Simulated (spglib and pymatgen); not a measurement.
K$_{4}$Nb$_{11}$Al$_{2}$O$_{20}$F structure problem

```yaml
crystal:
  lattice:
    - [-4.45387, 4.45387, 6.41831]
    - [4.45387, -4.45387, 6.41831]
    - [4.45387, 4.45387, -6.41831]
  atoms:
    - { symbol: K, position: [0.80750, 0.50000, 0.30750] }
    - { symbol: K, position: [0.19250, 0.50000, 0.69250] }
    - { symbol: K, position: [0.50000, 0.19250, 0.69250] }
    - { symbol: K, position: [0.50000, 0.80750, 0.30750] }
    - { symbol: Al, position: [0.75000, 0.25000, 0.50000] }
    - { symbol: Al, position: [0.25000, 0.75000, 0.50000] }
    - { symbol: Nb, position: [0.99890, 0.67610, 0.00000] }
    - { symbol: Nb, position: [0.00110, 0.32390, 0.00000] }
    - { symbol: Nb, position: [0.67610, 0.67610, 0.67720] }
    - { symbol: Nb, position: [0.32390, 0.32390, 0.32280] }
    - { symbol: Nb, position: [0.67610, 0.99890, 0.00000] }
    - { symbol: Nb, position: [0.32390, 0.00110, 0.00000] }
    - { symbol: Nb, position: [0.99890, 0.99890, 0.32280] }
    - { symbol: Nb, position: [0.00110, 0.00110, 0.67720] }
    - { symbol: Nb, position: [0.00000, 0.00000, 0.00000] }
    - { symbol: Nb, position: [0.68470, 0.68470, 0.00000] }
    - { symbol: Nb, position: [0.31530, 0.31530, 0.00000] }
    - { symbol: O, position: [0.15990, 0.49050, 0.00000] }
    - { symbol: O, position: [0.84010, 0.50950, 0.00000] }
    - { symbol: O, position: [0.49050, 0.49050, 0.33060] }
    - { symbol: O, position: [0.50950, 0.50950, 0.66940] }
    - { symbol: O, position: [0.49050, 0.15990, 0.00000] }
    - { symbol: O, position: [0.50950, 0.84010, 0.00000] }
    - { symbol: O, position: [0.15990, 0.15990, 0.66940] }
    - { symbol: O, position: [0.84010, 0.84010, 0.33060] }
    - { symbol: O, position: [0.16630, 0.82720, 0.66090] }
    - { symbol: O, position: [0.83370, 0.17280, 0.33910] }
    - { symbol: O, position: [0.82720, 0.16630, 0.66090] }
    - { symbol: O, position: [0.17280, 0.83370, 0.33910] }
    - { symbol: O, position: [0.16630, 0.50540, 0.33910] }
    - { symbol: O, position: [0.83370, 0.49460, 0.66090] }
    - { symbol: O, position: [0.50540, 0.16630, 0.33910] }
    - { symbol: O, position: [0.49460, 0.83370, 0.66090] }
    - { symbol: O, position: [0.83030, 0.83030, 0.66060] }
    - { symbol: O, position: [0.16970, 0.16970, 0.33940] }
    - { symbol: O, position: [0.83030, 0.16970, 0.00000] }
    - { symbol: O, position: [0.16970, 0.83030, 0.00000] }
    - { symbol: F, position: [0.50000, 0.50000, 0.00000] }
```

**Question.** Find the space group, the conventional cell and the occupied Wyckoff positions.

**Answer.** Tetragonal, point group 4/mmm, Pearson symbol tI76; the primitive cell holds 38 atoms. Sites, in one of the equivalent choices of origin:

Space group I4/mmm (No. 139); a = b = 8.908 Å, c = 12.837 Å, α = β = γ = 90.00°

```
atom  site  symmetry       x       y       z
----  ----  --------  ------  ------  ------
K       8j      m2m.  0.1925  0.5000  0.0000
Al      4d      -4m2  0.0000  0.5000  0.2500
Nb     16m       ..m  0.1614  0.1614  0.1625
Nb      2a     4/mmm  0.0000  0.0000  0.0000
Nb      4e       4mm  0.0000  0.0000  0.3153
O      16m       ..m  0.1653  0.1653  0.3252
O      16n       .m.  0.0000  0.3391  0.1663
O       8h      m.2m  0.1697  0.1697  0.0000
F       2b     4/mmm  0.0000  0.0000  0.5000
```

Coordinates from mp-557200 of the Materials Project (computed, not measured). By spglib and pymatgen, symprec 0.01 Å.
